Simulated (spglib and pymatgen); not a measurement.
# CsEr(MoO4)2 in P-3m1

Space group P-3m1 (No. 164); a = b = 6.0497 Å, c = 8.2339 Å, α = β = 90.00°, γ = 120.00°

| atom | site | symmetry | x | y | z |
|---|---|---|---|---|---|
| Cs | 1a | -3m. | 0.0000 | 0.0000 | 0.0000 |
| Er | 1b | -3m. | 0.0000 | 0.0000 | 0.5000 |
| Mo | 2d | 3m. | 0.3333 | 0.6667 | 0.2649 |
| O | 6i | .m. | 0.1696 | 0.3392 | 0.3352 |
| O | 2d | 3m. | 0.3333 | 0.6667 | 0.0518 |

Problem. Generate every atomic position in the conventional cell.

Solution. 12 atoms, in fractional coordinates:

```csv
atom,x,y,z
Cs,0.0000,0.0000,0.0000
Er,0.0000,0.0000,0.5000
Mo,0.3333,0.6667,0.2649
Mo,0.6667,0.3333,0.7351
O,0.1696,0.3392,0.3352
O,0.1696,0.8304,0.3352
O,0.3392,0.1696,0.6648
O,0.6608,0.8304,0.3352
O,0.8304,0.1696,0.6648
O,0.8304,0.6608,0.6648
O,0.3333,0.6667,0.0518
O,0.6667,0.3333,0.9482
```

Structure: Materials Project mp-1213682, relaxed with DFT. (spglib and pymatgen; tolerance 0.01 Å.)
